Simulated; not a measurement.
Process, species as SMILES: C=CB(O)C=C [bis(ethenyl)borinic acid] + 7 [H][H] (H2) -> B (BH3) + 4 C (CH4) + O (H2O)

Property: energy of full hydrogenation (electronic), in kcal/mol. Terms: LANL2DZ all-electron up to Ne; 6-311+G** with 5d; non-relativistic; dispersion terms only where a functional's name holds one; no spin-orbit coupling; 6-31G* and kin with 6d, 5d where marked. First-principles rows: single points at B3LYP-D3(BJ) geometries.

```tsv
level	program	energy of full hydrogenation (electronic) (kcal/mol)
PBE/STO-3G	unnamed code	-80.4
PBE/3-21G	unnamed code	-68.0
PBE/LANL2DZ	unnamed code	-94.2
PBE/6-31G*	unnamed code	-84.1
PBE/def2-SVP	unnamed code	-82.0
PBE/6-311+G**	unnamed code	-88.6
PBE/def2-TZVPD	unnamed code	-86.5
```

No value to compare with is used here. The 6 habitual levels span -94.2 (PBE/LANL2DZ) to -68.0 kcal/mol (PBE/3-21G); PBE/def2-TZVPD gives -86.5.

The sets are all those run for this method; left out are runs that failed, that the program found above a lower state of the same kind, or whose <S^2> lies over 0.5 above the pure value.
